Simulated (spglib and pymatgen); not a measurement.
# MnZn in Pm-3m

```cif
data_MnZn
_chemical_formula_sum 'Mn1 Zn1'
_space_group_name_H-M_alt 'Pm-3m'
_space_group_IT_number 221
_space_group_name_Hall '-P 4 2 3'
_cell_length_a 2.99917
_cell_length_b 2.99917
_cell_length_c 2.99917
_cell_angle_alpha 90.000
_cell_angle_beta 90.000
_cell_angle_gamma 90.000
loop_
_atom_site_label
_atom_site_type_symbol
_atom_site_symmetry_multiplicity
_atom_site_Wyckoff_symbol
_atom_site_fract_x
_atom_site_fract_y
_atom_site_fract_z
_atom_site_occupancy
Mn1 Mn 1 a 0.00000 0.00000 0.00000 1
Zn1 Zn 1 b 0.50000 0.50000 0.50000 1
```

Question: Describe the stacking of atomic layers parallel to (110) and the surface mesh of an ideal cut.

Answer: Surface mesh 2.999 Å × 4.241 Å, angle 90.0°, area 12.72 Å². The stacking repeats (up to a lateral shift) every 2.121 Å. Layers (atoms within 0.1 Å grouped), per mesh:

```tsv
layer	height (Å)	atoms	gap to next (Å)
1	0.00	Zn Mn	2.12
```

The structure is the DFT-relaxed one (GGA, GGA+U or r2SCAN) of Materials Project entry mp-11503. By spglib and pymatgen, symprec 0.01 Å.
